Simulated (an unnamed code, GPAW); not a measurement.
# cyanobenzenedithiol between two Al chains: relaxation, then transmission at several levels, part 3 of 4

Wanted: T(E) of cyanobenzenedithiol between two Al chains at a relaxed geometry in two programs, beside the unrelaxed structure.

GPAW 26.7.0 and the unnamed code; unnamed-code plane waves; relaxation of the junction with the lead ends held (the session's first sound run).

So far, transmission at the Fermi level (one spin): step 3 (plane waves, PBE) 0.00932.

## 4. Double-zeta polarised basis

Localised orbitals split the wire into layers that couple to their neighbours alone, which is what the Green's function method needs; double zeta with polarisation is the usual level for numbers.

This step: GPAW LCAO, PAW setups; Landauer transmission from Green's functions with principal layers (ASE), zero bias (GPAW 26.7.0).

Input file run.py:

```python
import json
import numpy as np
from ase import Atoms
from ase.transport.calculators import TransportCalculator
from gpaw import GPAW, FermiDirac
from gpaw.lcao.tools import get_lcao_hamiltonian
from scipy.linalg import eigh

# The junction with lead layers at both ends, along the third cell vector
device = Atoms(
    ['Al', 'Al', 'Al', 'Al', 'Al', 'Al', 'Al', 'S', 'C', 'H', 'H', 'C', 'C', 'C', 'C', 'H', 'C', 'C', 'N', 'S', 'Al', 'Al', 'Al', 'Al', 'Al', 'Al', 'Al'],
    positions=[
        [6.99679, 4.50000, 1.20000],
        [6.99679, 4.50000, 3.60000],
        [6.99679, 4.50000, 6.00000],
        [6.99679, 4.50000, 8.40000],
        [6.99679, 4.50000, 10.80000],
        [7.94767, 5.11401, 13.10405],
        [7.08897, 4.30945, 15.45883],
        [8.10947, 5.54511, 17.08133],
        [7.44191, 5.05914, 18.65433],
        [9.23091, 5.66570, 19.70179],
        [5.50489, 4.38223, 17.95996],
        [8.22181, 5.26552, 19.79292],
        [6.13971, 4.53849, 18.83533],
        [7.70263, 4.97377, 21.07072],
        [5.63085, 4.23566, 20.09194],
        [4.61697, 3.84614, 20.18631],
        [8.38990, 5.18564, 22.27145],
        [6.38151, 4.45332, 21.26213],
        [8.70364, 5.28311, 23.40740],
        [5.67865, 4.12026, 22.83753],
        [7.07149, 4.85495, 24.56136],
        [6.53179, 6.23202, 26.69819],
        [6.99679, 4.50000, 28.49496],
        [6.99679, 4.50000, 30.89496],
        [6.99679, 4.50000, 33.29496],
        [6.99679, 4.50000, 35.69496],
        [6.99679, 4.50000, 38.09496]],
    cell=[[13.99358, 0.0, 0.0], [0.0, 9.0, 0.0], [0.0, 0.0, 39.29496]],
    pbc=True)

# One principal layer of the lead: the first 4 atoms of the device
lead = Atoms(
    ['Al', 'Al', 'Al', 'Al'],
    positions=[
        [6.99679, 4.50000, 1.20000],
        [6.99679, 4.50000, 3.60000],
        [6.99679, 4.50000, 6.00000],
        [6.99679, 4.50000, 8.40000]],
    cell=[[13.99358, 0.0, 0.0], [0.0, 9.0, 0.0], [0.0, 0.0, 9.6]],
    pbc=True)

settings = dict(mode='lcao', basis='dzp', xc='PBE', h=0.18,
                occupations=FermiDirac(0.1), maxiter=250,
                mixer=dict(beta=0.1, nmaxold=8, weight=100.0),
                convergence=dict(density=0.0001))
energies = np.arange(-2, 2 + 1e-9, 0.025)
eta = 0.0001
n1, n2 = 1, 1
# k and -k transmit alike, so half of the mesh across the current serves
mesh = [(i, j) for i in range(n1) for j in range(n2) if (i, j) <= (-i % n1, -j % n2)]
weights = np.array([1 if (i, j) == (-i % n1, -j % n2) else 2 for i, j in mesh]) / (n1 * n2)

# [... helper functions left out ...]
fermi_lead = ground_state(lead, (1, 1, 12), 'lead.txt')
fermi_device = ground_state(device, (1, 1, 2), 'device.txt')
# [... loop over the mesh left out, but for ...]
        # Shift the lead onto the potential of the device's first layer
        shift = ((H[:, 0, 0] - H0[:, 0, 0]) / S0[0, 0]).real.mean()
# [...]
kT = 8.617333e-5 * 300
bias = [0.1, 0.2, 0.5, 1.0, 1.5, 2.0]
# [... integrals and printing left out ...]
```

The run is started by

```sh
> OMP_NUM_THREADS=1 OPENBLAS_NUM_THREADS=1 python run.py
```

Numbers of over 12 decimals in the logs are rounded to 6 here.

What it wrote:

```text
basis functions: device 327, principal layer 52
Fermi level: lead -3.5023 eV, device -3.1562 eV; lead shifted by 0.0178 eV
largest coupling past the next layer 1.60e-15 eV, largest misfit of the first layer 0.065 eV
  E-E_F (eV)   T (one spin)  channels
    -2.000    2.3840e-02    1.0000
    -1.975    3.1951e-02    1.0000
    -1.950    4.3618e-02    1.0000
    -1.925    6.0839e-02    1.0000
    -1.900    8.6985e-02    1.0000
    -1.875    1.2786e-01    1.0000
    -1.850    1.9343e-01    1.0000
    -1.825    2.9944e-01    1.0000
    -1.800    4.6253e-01    1.0000
    -1.775    6.6523e-01    1.0000
    -1.750    7.9183e-01    1.0000
    -1.725    7.2702e-01    1.0000
    -1.700    5.5199e-01    1.0000
    -1.675    3.8759e-01    1.0000
    -1.650    2.6813e-01    1.0000
    -1.625    1.8690e-01    1.0000
[...]
1.825    4.3432e-01    3.0000
     1.850    3.9762e-01    3.0000
     1.875    3.7430e-01    3.0000
     1.900    3.6454e-01    3.0000
     1.925    3.6991e-01    3.0000
     1.950    3.9429e-01    3.0000
     1.975    4.4513e-01    3.0000
     2.000    5.3419e-01    3.0000
conductance at 300 K: 0.0090767 G0 a cell; thermopower -34.41 uV/K
current from the zero-bias T(E) at 0.1 V: 0.070696 uA
current from the zero-bias T(E) at 0.2 V: 0.14379 uA
current from the zero-bias T(E) at 0.5 V: 0.42072 uA
current from the zero-bias T(E) at 1.0 V: 2.4562 uA
current from the zero-bias T(E) at 1.5 V: 12.416 uA
current from the zero-bias T(E) at 2.0 V: 14.333 uA
```

This step gave:

- conductance: 0.009077 G₀
- thermopower: -34.41 μV/K
- largest coupling past the next principal layer: 1.60e-15 eV
- largest misfit of the first principal layer: 0.06550 eV
- shift that aligns the lead: 0.01776 eV
- basis functions of the junction: 327
- basis functions of a principal layer: 52
- transmission at the Fermi level (one spin): 0.008965

One spin. Table of transmission, zone mean by energy, zero at the Fermi level:

```
energy (eV)  transmission, zone mean
     -2.000                   0.0238
     -1.900                   0.0870
     -1.800                    0.463
     -1.750                    0.792
     -1.700                    0.552
     -1.600                    0.132
     -1.500                   0.0374
     -1.400                  0.00435
     -1.300                   1.9e-5
     -1.200                  1.0e-11
     -1.100                  2.7e-12
     -1.000                  1.7e-12
     -0.900                  2.3e-12
     -0.800                  2.5e-11
     -0.700                  1.6e-11
     -0.600                        0
     -0.500                        0
     -0.400                  2.2e-11
     -0.300                   7.1e-4
     -0.200                  0.00231
     -0.100                  0.00523
      0.000                  0.00896
      0.100                   0.0138
      0.200                   0.0217
      0.300                   0.0383
      0.400                   0.0823
      0.500                    0.255
      0.600                    0.993
      0.700                    0.303
      0.800                    0.108
      0.900                   0.0705
      1.000                   0.0738
      1.100                   0.0647
      1.200                   0.0713
      1.300                   0.0944
      1.400                    0.148
      1.500                    0.282
      1.600                    0.598
      1.675                    0.785
      1.700                    0.759
      1.800                    0.485
      1.900                    0.365
      2.000                    0.534
```

Crossings of the lead's bands, unfolded to its shortest repeat. The open channels, zone mean by energy, zero at the Fermi level:

```
energy (eV)  open channels, zone mean
     -2.000                         1
     -1.800                         1
     -1.600                         1
     -1.400                         1
     -1.200                         0
     -1.000                         0
     -0.800                         0
     -0.600                         0
     -0.400                         0
     -0.200                         2
      0.000                         2
      0.200                         2
      0.400                         2
      0.600                         2
      0.800                         2
      1.000                         3
      1.200                         3
      1.400                         3
      1.600                         3
      1.800                         3
      2.000                         3
```

Not self-consistent under bias; the bias window is split evenly. Table of current through one cell, from the zero-bias transmission by bias:

```
bias (V)  current through one cell, from the zero-bias transmission (μA)
   0.100                                                          0.0707
   0.200                                                           0.144
   0.500                                                           0.421
   1.000                                                            2.46
   1.500                                                            12.4
   2.000                                                            14.3
```

The transmission of the three most open eigenchannels by energy, zero at the Fermi level:

```
energy (eV)  channel 1  channel 2  channel 3
     -2.000     0.0238          0          0
     -1.900     0.0870          0          0
     -1.800      0.463          0          0
     -1.700      0.552          0          0
     -1.600      0.132          0          0
     -1.500     0.0374          0          0
     -1.400    0.00435          0          0
     -1.300     1.9e-5          0          0
     -1.200    1.0e-11          0          0
     -1.100    2.7e-12          0          0
     -1.000    1.7e-12          0          0
     -0.900    2.3e-12          0          0
     -0.800    2.5e-11          0          0
     -0.700    1.6e-11          0          0
     -0.600          0          0          0
     -0.500          0          0          0
     -0.400    1.9e-11    3.3e-12          0
     -0.300     6.7e-4     4.3e-5          0
     -0.200    0.00218     1.3e-4          0
     -0.100    0.00494     2.9e-4          0
      0.000    0.00844     5.3e-4          0
      0.100     0.0129     8.2e-4          0
      0.200     0.0205    0.00122          0
      0.300     0.0365    0.00180          0
      0.400     0.0797    0.00266          0
      0.500      0.251    0.00391          0
      0.600      0.987    0.00563          0
      0.700      0.295    0.00776          0
      0.800     0.0982    0.00983    2.2e-12
      0.900     0.0603     0.0102    2.6e-11
      1.000     0.0630     0.0107     3.6e-5
      1.100     0.0583    0.00641     8.9e-6
      1.200     0.0673    0.00404     5.3e-6
      1.300     0.0914    0.00298     4.8e-5
      1.400      0.146    0.00242     1.1e-4
      1.500      0.280    0.00206     1.5e-4
      1.600      0.596    0.00180     1.8e-4
      1.700      0.758    0.00157     1.9e-4
      1.800      0.483    0.00134     1.8e-4
      1.900      0.363    0.00117     1.3e-4
      2.000      0.533    0.00129     3.3e-5
```

At the Fermi level T is 0.00896 against 0.00932 in plane waves. Couplings past the next layer reach 1.6e-15 eV, small enough to drop; the matrix elements of the cell's first layer differ from the bulk lead's by up to 0.065 eV. That layer keeps its own values in the calculation, and only beyond it is the lead taken as perfect. The Fermi levels of lead and junction count from different zeros of potential, one for each periodic cell; with both set to zero, the small remaining shift is what aligns them. By hand: G = 0.009077 × 77.48 μS = 0.703 μS, a resistance of 1422 kΩ; at 0.1 V a linear junction would pass 0.0703 μA, and the integral over the bias window gives 0.0707 μA. Mott's formula, S = -(π²/3)(k_B²T/e) d ln T/dE, has the prefactor 7.33 μV/K·eV at 300 K; T = 0.007970 at -0.025 eV and 0.01002 at 0.025 eV give a slope of 4.57 per eV and S = -33.5 μV/K, beside -34.4 μV/K from the thermal integral, which interpolates the same grid.

## 5. GPAW, szp: basis = "szp(dzp)"

The second zeta is dropped, the polarisation orbitals stay.

Edit run.py of step 4 so:

```diff
@@ -53,3 +53,3 @@
 
-settings = dict(mode='lcao', basis='dzp', xc='PBE', h=0.18,
+settings = dict(mode='lcao', basis='szp(dzp)', xc='PBE', h=0.18,
                 occupations=FermiDirac(0.1), maxiter=250,
```

What it wrote:

```text
basis functions: device 228, principal layer 36
Fermi level: lead -3.9991 eV, device -3.6936 eV; lead shifted by 0.0264 eV
largest coupling past the next layer 1.12e-15 eV, largest misfit of the first layer 0.071 eV
  E-E_F (eV)   T (one spin)  channels
    -2.000    1.9269e-02    1.0000
    -1.975    2.5791e-02    1.0000
    -1.950    3.4991e-02    1.0000
[...]
1.975    3.5176e-01    3.0000
     2.000    2.5974e-01    3.0000
conductance at 300 K: 0.020494 G0 a cell; thermopower -62.06 uV/K
current from the zero-bias T(E) at 0.1 V: 0.16364 uA
current from the zero-bias T(E) at 0.2 V: 0.36145 uA
current from the zero-bias T(E) at 0.5 V: 2.4385 uA
current from the zero-bias T(E) at 1.0 V: 9.4836 uA
current from the zero-bias T(E) at 1.5 V: 10.326 uA
current from the zero-bias T(E) at 2.0 V: 11.262 uA
```

This step gave:

* conductance: 0.02049 G₀
* thermopower: -62.06 μV/K
* largest coupling past the next principal layer: 1.12e-15 eV
* largest misfit of the first principal layer: 0.07080 eV
* shift that aligns the lead: 0.02639 eV
* basis functions of the junction: 228
* basis functions of a principal layer: 36
* transmission at the Fermi level (one spin): 0.01906

The conductance, 0.0205 G₀, lies 126 % above that of the dzp run.

## 6. Minimal basis

One function for each valence shell of the setup, as for a first survey of a large system.

Edit run.py of step 5 so:

```diff
@@ -53,3 +53,3 @@
 
-settings = dict(mode='lcao', basis='szp(dzp)', xc='PBE', h=0.18,
+settings = dict(mode='lcao', basis='sz(dzp)', xc='PBE', h=0.18,
                 occupations=FermiDirac(0.1), maxiter=250,
```

What it wrote:

```text
basis functions: device 99, principal layer 16
Fermi level: lead -4.2666 eV, device -3.9469 eV; lead shifted by 0.0340 eV
largest coupling past the next layer 1.01e-15 eV, largest misfit of the first layer 0.091 eV
  E-E_F (eV)   T (one spin)  channels
    -2.000    3.4878e-02    1.0000
    -1.975    5.0362e-02    1.0000
    -1.950    7.3793e-02    1.0000
[...]
1.975    7.3177e-01    3.0000
     2.000    6.5731e-01    3.0000
conductance at 300 K: 0.017703 G0 a cell; thermopower -68.54 uV/K
current from the zero-bias T(E) at 0.1 V: 0.1424 uA
current from the zero-bias T(E) at 0.2 V: 0.32274 uA
current from the zero-bias T(E) at 0.5 V: 2.6686 uA
current from the zero-bias T(E) at 1.0 V: 8.324 uA
current from the zero-bias T(E) at 1.5 V: 9.1485 uA
current from the zero-bias T(E) at 2.0 V: 10.168 uA
```

Numbers from this step:

| Quantity | Value |
| --- | --- |
| conductance | 0.01770 G₀ |
| thermopower | -68.54 μV/K |
| largest coupling past the next principal layer | 1.01e-15 eV |
| largest misfit of the first principal layer | 0.09062 eV |
| shift that aligns the lead | 0.03401 eV |
| basis functions of the junction | 99 |
| basis functions of a principal layer | 16 |
| transmission at the Fermi level (one spin) | 0.01619 |

One spin. Transmission, zone mean against energy, zero at the Fermi level:

```csv
energy (eV),"transmission, zone mean"
-2.000,0.0349
-1.900,0.164
-1.800,0.669
-1.750,0.935
-1.700,0.0233
-1.600,1.6e-8
-1.500,7.1e-12
-1.400,0
-1.300,0
-1.200,0
-1.100,0
-1.000,0
-0.900,4.2e-12
-0.800,3.2e-11
-0.700,4.1e-11
-0.600,0
-0.500,0
-0.400,8.0e-11
-0.300,8.9e-4
-0.200,0.00264
-0.100,0.00725
0.000,0.0162
0.100,0.0381
0.200,0.157
0.275,0.934
0.300,0.844
0.400,0.114
0.500,0.0500
0.600,0.0353
0.700,0.0451
0.800,0.0476
0.900,0.0528
1.000,0.0623
1.100,0.0779
1.200,0.104
1.300,0.153
1.400,0.252
1.500,0.466
1.600,0.840
1.675,0.983
1.700,0.962
1.800,0.758
1.900,0.698
2.000,0.657
```

The conductance, 0.0177 G₀, lies 95 % above that of the dzp run.

## 7. revPBE in the dzp basis: xc = "revPBE"

Back in the dzp basis, the functional changes from PBE to revPBE, to set the spread between functionals beside that between bases.

Edit run.py of step 6 so:

```diff
@@ -53,3 +53,3 @@
 
-settings = dict(mode='lcao', basis='sz(dzp)', xc='PBE', h=0.18,
+settings = dict(mode='lcao', basis='dzp', xc='revPBE', h=0.18,
                 occupations=FermiDirac(0.1), maxiter=250,
```

What it wrote:

```text
basis functions: device 327, principal layer 52
Fermi level: lead -3.4518 eV, device -3.0982 eV; lead shifted by 0.0165 eV
largest coupling past the next layer 1.49e-15 eV, largest misfit of the first layer 0.065 eV
  E-E_F (eV)   T (one spin)  channels
    -2.000    2.5562e-02    1.0000
    -1.975    3.4516e-02    1.0000
    -1.950    4.7559e-02    1.0000
[...]
1.975    3.9122e-01    3.0000
     2.000    4.5810e-01    3.0000
conductance at 300 K: 0.0082697 G0 a cell; thermopower -34.2 uV/K
current from the zero-bias T(E) at 0.1 V: 0.06443 uA
current from the zero-bias T(E) at 0.2 V: 0.13114 uA
current from the zero-bias T(E) at 0.5 V: 0.38394 uA
current from the zero-bias T(E) at 1.0 V: 2.1641 uA
current from the zero-bias T(E) at 1.5 V: 12.021 uA
current from the zero-bias T(E) at 2.0 V: 13.881 uA
```

This step gave:

| Property | Result |
| --- | --- |
| conductance | 0.008270 G₀ |
| thermopower | -34.20 μV/K |
| largest coupling past the next principal layer | 1.49e-15 eV |
| largest misfit of the first principal layer | 0.06457 eV |
| shift that aligns the lead | 0.01654 eV |
| basis functions of the junction | 327 |
| basis functions of a principal layer | 52 |
| transmission at the Fermi level (one spin) | 0.008160 |

The conductance, 0.00827 G₀, lies 8.9 % below that of the dzp run.

## 8. Without the relaxation: geometry = "as built"

The dzp basis with PBE on the structure as first built shows what the relaxation was worth.

Edit run.py of step 7 so:

```diff
@@ -17,19 +17,19 @@
         [6.99679, 4.50000, 10.80000],
-        [7.94767, 5.11401, 13.10405],
-        [7.08897, 4.30945, 15.45883],
-        [8.10947, 5.54511, 17.08133],
-        [7.44191, 5.05914, 18.65433],
-        [9.23091, 5.66570, 19.70179],
-        [5.50489, 4.38223, 17.95996],
-        [8.22181, 5.26552, 19.79292],
-        [6.13971, 4.53849, 18.83533],
-        [7.70263, 4.97377, 21.07072],
-        [5.63085, 4.23566, 20.09194],
-        [4.61697, 3.84614, 20.18631],
-        [8.38990, 5.18564, 22.27145],
-        [6.38151, 4.45332, 21.26213],
-        [8.70364, 5.28311, 23.40740],
-        [5.67865, 4.12026, 22.83753],
-        [7.07149, 4.85495, 24.56136],
-        [6.53179, 6.23202, 26.69819],
+        [6.99679, 4.50000, 13.20000],
+        [6.99679, 4.50000, 15.60000],
+        [5.37855, 5.73773, 16.43026],
+        [5.40363, 5.68494, 18.20693],
+        [7.55529, 5.70954, 18.35996],
+        [3.25000, 5.68513, 18.39112],
+        [6.61290, 5.68131, 18.90570],
+        [4.20318, 5.67055, 18.91667],
+        [6.62679, 5.65114, 20.31095],
+        [4.20975, 5.63963, 20.31442],
+        [3.25719, 5.63104, 20.84234],
+        [7.89892, 5.64854, 20.97291],
+        [5.41760, 5.62265, 21.02532],
+        [8.93168, 5.62819, 21.50175],
+        [5.30986, 5.60131, 22.81100],
+        [6.99679, 4.50000, 23.69496],
+        [6.99679, 4.50000, 26.09496],
         [6.99679, 4.50000, 28.49496],
@@ -53,3 +53,3 @@
 
-settings = dict(mode='lcao', basis='dzp', xc='revPBE', h=0.18,
+settings = dict(mode='lcao', basis='dzp', xc='PBE', h=0.18,
                 occupations=FermiDirac(0.1), maxiter=250,
```

What it wrote:

```text
basis functions: device 327, principal layer 52
Fermi level: lead -3.5023 eV, device -3.3335 eV; lead shifted by 0.0045 eV
largest coupling past the next layer 1.20e-15 eV, largest misfit of the first layer 0.024 eV
  E-E_F (eV)   T (one spin)  channels
    -2.000    2.2510e-02    1.0000
    -1.975    2.4951e-02    1.0000
    -1.950    2.7850e-02    1.0000
[...]
1.975    1.7250e-01    3.0000
     2.000    1.8833e-01    3.0000
conductance at 300 K: 0.049744 G0 a cell; thermopower 16.87 uV/K
current from the zero-bias T(E) at 0.1 V: 0.38406 uA
current from the zero-bias T(E) at 0.2 V: 0.75804 uA
current from the zero-bias T(E) at 0.5 V: 1.627 uA
current from the zero-bias T(E) at 1.0 V: 2.21 uA
current from the zero-bias T(E) at 1.5 V: 2.6886 uA
current from the zero-bias T(E) at 2.0 V: 3.3132 uA
```

This step gave:

```yaml
conductance: 0.04974 G₀
thermopower: 16.87 μV/K
largest_coupling_past_the_next_principal_layer: 1.20e-15 eV
largest_misfit_of_the_first_principal_layer: 0.02439 eV
shift_that_aligns_the_lead: 0.004467 eV
transmission_at_the_fermi_level_one_spin: 0.05011
```

One spin. Table of transmission, zone mean by energy, zero at the Fermi level:

```csv
energy (eV),"transmission, zone mean"
-2.000,0.0225
-1.900,0.0356
-1.800,0.0690
-1.700,0.224
-1.625,0.964
-1.600,0.805
-1.500,0.0615
-1.400,0.00936
-1.300,2.8e-4
-1.200,1.8e-11
-1.100,1.6e-12
-1.000,0
-0.900,0
-0.800,0
-0.700,0
-0.600,0
-0.500,0
-0.400,2.0e-9
-0.300,0.00993
-0.200,0.0394
-0.100,0.0597
0.000,0.0501
0.100,0.0372
0.200,0.0291
0.300,0.0250
0.400,0.0234
0.500,0.0232
0.600,0.0240
0.700,0.0257
0.800,0.0283
0.900,0.0321
1.000,0.0402
1.100,0.0502
1.200,0.0671
1.300,0.105
1.400,0.243
1.475,0.581
1.500,0.571
1.600,0.165
1.700,0.106
1.800,0.110
1.900,0.137
2.000,0.188
```

The conductance, 0.0497 G₀, lies a factor of 5.5 above that of the dzp run.

## 9. All levels side by side

Times are wall times on the hardware named with each run. The runs compared:

| no. | run | conductance (G₀) | time | memory (GiB) |
| --- | --- | --- | --- | --- |
| 1 | pw PBE | 0.009555 | 2.5 h | 6.9 |
| 2 | dzp | 0.009077 | – | – |
| 3 | szp | 0.02049 | – | – |
| 4 | sz | 0.01770 | – | – |
| 5 | dzp revPBE | 0.008270 | – | – |
| 6 | asbuilt | 0.04974 | – | – |

(Continued in part 4 of 4.)

[Logs are printed without paths, hosts, clocks, repeated set-up lines and the standing remarks that a program may print on its own settings, such as how far it seeks lower states.]

[Hosts, paths, dates, database ids (printed as entryN), source tags and the programs' standing remarks are cut or masked in the printed files.]
